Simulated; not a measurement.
A self-consistent single point of the (110) slab of TiAl (cut from a parent of space group no. 123; 10 atoms in the cell) with the unnamed code.

Computed with PBE, PAW files (plane waves; the unnamed code).

The change in words: vacuum of 6 angstrom (first run: 14 Å). Reference geometry:
```
CELL_PARAMETERS angstrom
      4.09035     0.00000     0.00000
      0.00000     4.02224     0.00000
      0.00000     0.00000    22.04452
ATOMIC_POSITIONS crystal
  Ti 0.00000 0.75000 0.31754
  Al 0.50000 0.25000 0.31754
  Ti 0.00000 0.25000 0.40877
  Al 0.50000 0.75000 0.40877
  Ti 0.00000 0.75000 0.50000
  Al 0.50000 0.25000 0.50000
  Ti 0.00000 0.25000 0.59123
  Al 0.50000 0.75000 0.59123
  Ti 0.00000 0.75000 0.68246
  Al 0.50000 0.25000 0.68246
```

Reference input (self-consistent single point, DFT, PBE, plane waves, PAW files): basis.ecutwfc = 420 eV; kpoints.mp_grid.grid = 5 6 1; hamiltonian.xc = pbe; hamiltonian.pseudopotentials = {kind: paw} (the program's default PAW files); scf.occupations.method = gaussian; scf.occupations.width = 0.1 eV. This run's input differs from it in these lines:

Input for the unnamed code:
```diff
@@ -5,14 +5,14 @@
     - [0.00000000, 4.02223600, 0.00000000]
-    - [0.00000000, 0.00000000, 22.04452000]
+    - [0.00000000, 0.00000000, 14.04453000]
   atoms:
-    - { symbol: Ti, position: [0.00000000, 0.75000000, 0.31753900] }
-    - { symbol: Al, position: [0.50000000, 0.25000000, 0.31753900] }
-    - { symbol: Ti, position: [0.00000000, 0.25000000, 0.40876900] }
-    - { symbol: Al, position: [0.50000000, 0.75000000, 0.40876900] }
-    - { symbol: Ti, position: [0.00000000, 0.75000000, 0.50000200] }
-    - { symbol: Al, position: [0.50000000, 0.25000000, 0.50000200] }
-    - { symbol: Ti, position: [0.00000000, 0.25000000, 0.59123100] }
-    - { symbol: Al, position: [0.50000000, 0.75000000, 0.59123100] }
-    - { symbol: Ti, position: [0.00000000, 0.75000000, 0.68246100] }
-    - { symbol: Al, position: [0.50000000, 0.25000000, 0.68246100] }
+    - { symbol: Ti, position: [0.00000000, 0.75000000, 0.21360600] }
+    - { symbol: Al, position: [0.50000000, 0.25000000, 0.21360600] }
+    - { symbol: Ti, position: [0.00000000, 0.25000000, 0.35680200] }
+    - { symbol: Al, position: [0.50000000, 0.75000000, 0.35680200] }
+    - { symbol: Ti, position: [0.00000000, 0.75000000, 0.50000300] }
+    - { symbol: Al, position: [0.50000000, 0.25000000, 0.50000300] }
+    - { symbol: Ti, position: [0.00000000, 0.25000000, 0.64319800] }
+    - { symbol: Al, position: [0.50000000, 0.75000000, 0.64319800] }
+    - { symbol: Ti, position: [0.00000000, 0.75000000, 0.78639400] }
+    - { symbol: Al, position: [0.50000000, 0.25000000, 0.78639400] }
 basis:
```

The program printed (abridged):

```
SCF iter   1: F=—  HF=-15191.588728 eV  |F-HF|=—  |Δ(HF+E_count)|=         —  Δρ=5.98e-2  dr2=7.40e1  ethr=3.10e-3  ⟨swp⟩=7.2  Hψ=2393  notcnv=0
all-band conjugate gradients solve this SCF's bands
preconditioner: auto → LDOS
SCF iter   2: F=—  HF=-15194.825588 eV  |F-HF|=—  |Δ(HF+E_count)|=    3.24e0  Δρ=1.16e-1  dr2=2.71e2  ethr=3.10e-3  ⟨swp⟩=6.2  Hψ=2149  notcnv=0  defer=35  recentre
   [... lines left out ...]
SCF iter   9: F=—  HF=-15186.465751 eV  |F-HF|=—  |Δ(HF+E_count)|=   1.22e-4  Δρ=3.09e-5  dr2=6.12e-6  ethr=1.07e-7  ⟨swp⟩=2.0  Hψ=712  notcnv=0  defer=29
SCF iter  10: F=—  HF=-15186.465751 eV  |F-HF|=—  |Δ(HF+E_count)|=   2.19e-7  Δρ=9.71e-6  dr2=7.62e-7  ethr=8.16e-9  ⟨swp⟩=2.1  Hψ=748  notcnv=0  defer=29
SCF iter  11: F=—  HF=-15186.465751 eV  |F-HF|=—  |Δ(HF+E_count)|=   8.64e-9  Δρ=4.02e-6  dr2=1.23e-7  ethr=1.33e-10  ⟨swp⟩=16.2  Hψ=2786  notcnv=0
SCF iter  12: F=-15186.465751 eV  HF=-15186.465751 eV  |F-HF|=2.67e-9  |Δ(HF+E_count)|=   5.23e-9  Δρ=9.40e-7  dr2=3.88e-9  ethr=1.33e-10  ⟨swp⟩=4.1  Hψ=1596  notcnv=0
SCF 1 converged in 12 iterations: F = -15186.465751 eV  dr2 = 3.88e-9
Free energy (F): -15186.465751 eV
Internal energy: -15186.412919 eV  (E = F + TS)
E sigma→0 (E₀):  -15186.439335 eV
Entropy (-TS):   -0.052832 eV (-5.283 meV/atom)
Fermi energy:    6.648176 eV
--- Forces (eV/Å), atoms counted from 1 ---
  atom   1  Ti     0.00000000     0.00000000     0.47632445
  atom   2  Al     0.00000000     0.00000000     0.17871353
  atom   3  Ti     0.00000000     0.00000000    -0.02584280
  atom   4  Al     0.00000000     0.00000000    -0.34369507
  atom   5  Ti     0.00000000     0.00000000     0.00000000
  atom   6  Al    -0.00000000     0.00000000     0.00000000
  atom   7  Ti     0.00000000     0.00000000     0.02584280
  atom   8  Al     0.00000000     0.00000000     0.34369507
  atom   9  Ti     0.00000000     0.00000000    -0.47632445
  atom  10  Al     0.00000000     0.00000000    -0.17871353
--- Stress (GPa, compression-positive) ---
       -3.504781       0.000000       0.000000
        0.000000      -5.754248       0.000000
        0.000000       0.000000      -2.654636
  P = ⅓ Tr σ = -3.9712 GPa (-39.712 kbar)
  The stress holds the Pulay correction. Without it, at fixed plane waves, as pw.x and ABINIT print it: P = -3.9994 GPa
```

The run converged in 12 iterations. Against the reference run the free energy goes up by 1.3 meV/atom and the largest force goes from 0.451 to 0.476 eV/Å.

The starting cell has typed, rounded lattice constants, without a prior relaxation at this level. The slab is cut from that crystal, and its faces are unrelaxed. Its lattice was rescaled by up to half a per cent. Spin polarisation is off.
